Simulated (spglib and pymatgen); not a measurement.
```cif
data_H4B4Ca4O20Si4
_chemical_formula_sum 'Ca4 Si4 B4 H4 O20'
_space_group_name_H-M_alt 'P21/c'
_space_group_IT_number 14
_space_group_name_Hall '-P 2ybc'
_cell_length_a 4.90242
_cell_length_b 7.70311
_cell_length_c 9.71694
_cell_angle_alpha 90.000
_cell_angle_beta 90.220
_cell_angle_gamma 90.000
loop_
_space_group_symop_operation_xyz
  'x, y, z'
  '-x, -y, -z'
  '-x, y+1/2, -z+1/2'
  'x, -y+1/2, z+1/2'
loop_
_atom_site_label
_atom_site_type_symbol
_atom_site_symmetry_multiplicity
_atom_site_Wyckoff_symbol
_atom_site_fract_x
_atom_site_fract_y
_atom_site_fract_z
_atom_site_occupancy
Ca1 Ca 4 e 0.00930 0.39700 0.16290 1
Si1 Si 4 e 0.53250 0.23550 0.41570 1
B1 B 4 e 0.43250 0.09080 0.15960 1
H1 H 4 e 0.80680 0.04290 0.07640 1
O1 O 4 e 0.73930 0.08770 0.16430 1
O2 O 4 e 0.23830 0.60080 0.03720 1
O3 O 4 e 0.33120 0.20000 0.04340 1
O4 O 4 e 0.31540 0.91430 0.14570 1
O5 O 4 e 0.32690 0.16570 0.28970 1
```

### Question
Compute the powder pattern for Cu Kα radiation (λ = 1.54184 Å).

### Answer
Simulated powder pattern, Cu Kα, λ = 1.54184 Å (kinematic, ideal powder, no thermal factors, no anomalous dispersion; the 30 strongest lines at most, above 1 %, up to 2θ = 90°):

| 2θ (°) | d (Å) | I/Imax (%) | hkl |
|---|---|---|---|
| 18.10 | 4.902 | 21 | (100) |
| 23.35 | 3.810 | 29 | (-1 1 1) |
| 23.40 | 3.801 | 52 | (111) |
| 25.87 | 3.444 | 45 | (102) |
| 28.29 | 3.154 | 100 | (-1 1 2) |
| 28.39 | 3.144 | 54 | (112) |
| 29.49 | 3.029 | 64 | (120) |
| 29.60 | 3.018 | 21 | (022) |
| 30.91 | 2.893 | 80 | (-1 2 1) |
| 30.95 | 2.890 | 50 | (121) |
| 35.14 | 2.554 | 22 | (-1 1 3) |
| 35.25 | 2.546 | 48 | (113) |
| 37.01 | 2.429 | 15 | (004) |
| 38.87 | 2.317 | 16 | (014) |
| 39.62 | 2.275 | 28 | (130) |
| 39.65 | 2.273 | 25 | (-2 1 1) |
| 39.70 | 2.270 | 40 | (032) |
| 40.74 | 2.215 | 41 | (-1 2 3) |
| 40.84 | 2.210 | 29 | (123) |
| 41.55 | 2.173 | 15 | (104) |
| 44.78 | 2.024 | 17 | (-2 2 1) |
| 44.84 | 2.021 | 22 | (221) |
| 47.93 | 1.898 | 21 | (-2 1 3) |
| 48.11 | 1.891 | 27 | (213) |
| 50.95 | 1.792 | 18 | (140) |
| 52.76 | 1.735 | 21 | (025) |
| 54.61 | 1.681 | 25 | (214) |
| 55.09 | 1.667 | 25 | (-2 3 2) |
| 55.20 | 1.664 | 19 | (232) |
| 55.28 | 1.662 | 13 | (-1 3 4) |

Structure: Materials Project mp-554371, relaxed with DFT. (spglib and pymatgen; tolerance 0.01 Å.)
